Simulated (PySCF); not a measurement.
## C$_{5}$H$_{4}$, SMILES `C#CC1=CC1` (charge 0, multiplicity 1)

Method: PBE0-D3(BJ)/def2-TZVP (PySCF).

```json
{
 "HOMO": "-6.98 eV",
 "dipole_moment": "0.35 D",
 "HOMO–LUMO gap": "5.85 eV",
 "LUMO": "-1.13 eV",
 "total_energy": "-192.6073 Ha",
 "cost": "about 40 core-seconds (a rough figure)"
}
```

```xyz
9

C      2.5227    -0.1082    -0.1661
C      1.3188    -0.0975    -0.1862
C     -0.0676    -0.0677    -0.1670
C     -1.2227    -0.2753    -0.7160
C     -1.2762     0.2917     0.6599
H      3.5868    -0.1216    -0.1578
H     -1.7876    -0.6165    -1.5667
H     -1.5237     1.3437     0.8017
H     -1.5504    -0.3487     1.4982
```
Charge 0, spin multiplicity 1.
